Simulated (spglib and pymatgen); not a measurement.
LuFe5P3: a form to analyse

Space group Pnma (No. 62); a = 11.748 Å, b = 3.631 Å, c = 10.215 Å, α = β = γ = 90.00°

```json
[
 {"atom": "Lu", "site": "4c", "symmetry": ".m.", "x": "0.2052", "y": "0.2500", "z": "0.9184"},
 {"atom": "Fe", "site": "4c", "symmetry": ".m.", "x": "0.0125", "y": "0.7500", "z": "0.2924"},
 {"atom": "Fe", "site": "4c", "symmetry": ".m.", "x": "0.4897", "y": "0.2500", "z": "0.4059"},
 {"atom": "Fe", "site": "4c", "symmetry": ".m.", "x": "0.1767", "y": "0.2500", "z": "0.2195"},
 {"atom": "Fe", "site": "4c", "symmetry": ".m.", "x": "0.1999", "y": "0.2500", "z": "0.6226"},
 {"atom": "Fe", "site": "4c", "symmetry": ".m.", "x": "0.4329", "y": "0.2500", "z": "0.0367"},
 {"atom": "P", "site": "4c", "symmetry": ".m.", "x": "0.1138", "y": "0.2500", "z": "0.4211"},
 {"atom": "P", "site": "4c", "symmetry": ".m.", "x": "0.3706", "y": "0.2500", "z": "0.2350"},
 {"atom": "P", "site": "4c", "symmetry": ".m.", "x": "0.1063", "y": "0.7500", "z": "0.1000"}
]
```

Q: Compute the powder pattern for Cu Kα radiation (λ = 1.54184 Å).

A: Simulated powder pattern, Cu Kα, λ = 1.54184 Å (kinematic, ideal powder, no thermal factors, no anomalous dispersion; the 30 strongest lines at most, above 1 %, up to 2θ = 90°):

```csv
2θ (°),I/Imax (%),hkl
15.08,8.2,(200)
18.95,7.8,(102)
24.34,6.9,(301)
27.15,26,(111)
28.91,7.1,(210)
30.34,11,(203)
34.82,6.7,(311)
35.99,18,(104)
36.16,15,(013)
38.11,21,(312)
39.35,15,(501)
39.39,100,(213)
39.46,59,(410)
40.48,11,(411)
40.57,17,(403)
42.25,7.6,(304)
44.03,13,(114)
45.04,7.4,(105)
49.45,9.7,(314)
50.25,33,(020)
53.14,7.2,(610)
53.85,9.4,(006)
54.03,24,(603)
56.80,8.3,(315)
63.35,7.1,(124)
63.75,7.1,(712)
66.48,7.8,(423)
69.94,8.5,(117)
76.89,17,(623)
87.03,9.5,(233)
```

Structure: Materials Project mp-1200053, relaxed with DFT. (spglib and pymatgen; tolerance 0.01 Å.)
